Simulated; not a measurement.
Si(Br)(OH)3 (BrH3O3Si), SMILES O[Si](O)(O)Br.

Geometry: PBE-D3(BJ)/def2-SVP. One conformer was computed; it need not be the lowest.

Two levels are set side by side: PBE/def2-SVPD and PBE0/def2-SVPD. Energy differences of separate SCF runs at the same geometry; the states with an electron removed or added have multiplicity 2 and 2. Differences are taken from unrounded values.

| quantity | PBE0 | PBE | PBE minus PBE0 |
|---|---|---|---|
| vertical ionisation energy (eV) | 11.03 | 10.50 | -0.53 |
| vertical singlet–triplet gap (eV) | 6.89 | 6.26 | -0.63 |
